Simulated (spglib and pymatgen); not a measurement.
Space group Imma (No. 74); a = 5.878 Å, b = 5.881 Å, c = 8.260 Å, α = β = γ = 90.00°

```csv
atom,site,symmetry,x,y,z
Fe,4e,mm2,0.0000,0.7500,0.1225
Fe,4c,.2/m.,0.2500,0.2500,0.2500
Ni,4b,2/m..,0.0000,0.0000,0.5000
O,8i,.m.,0.2596,0.2500,0.0084
O,8h,m..,0.0000,0.0135,0.2523
```

Problem. Generate every atomic position in the conventional cell.

Solution. 28 atoms, in fractional coordinates:

```csv
atom,x,y,z
Fe,0.0000,0.2500,0.8775
Fe,0.0000,0.7500,0.1225
Fe,0.5000,0.2500,0.6225
Fe,0.5000,0.7500,0.3775
Fe,0.2500,0.2500,0.2500
Fe,0.2500,0.7500,0.7500
Fe,0.7500,0.2500,0.2500
Fe,0.7500,0.7500,0.7500
Ni,0.0000,0.0000,0.5000
Ni,0.0000,0.5000,0.5000
Ni,0.5000,0.0000,0.0000
Ni,0.5000,0.5000,0.0000
O,0.2404,0.2500,0.4916
O,0.2404,0.7500,0.5084
O,0.2596,0.2500,0.0084
O,0.2596,0.7500,0.9916
O,0.7404,0.2500,0.0084
O,0.7404,0.7500,0.9916
O,0.7596,0.2500,0.4916
O,0.7596,0.7500,0.5084
O,0.0000,0.0135,0.2523
O,0.0000,0.4865,0.2523
O,0.0000,0.5135,0.7477
O,0.0000,0.9865,0.7477
O,0.5000,0.0135,0.2477
O,0.5000,0.4865,0.2477
O,0.5000,0.5135,0.7523
O,0.5000,0.9865,0.7523
```

Coordinates from mp-35596 of the Materials Project (computed, not measured). Worked out with spglib and pymatgen to 0.01 Å.
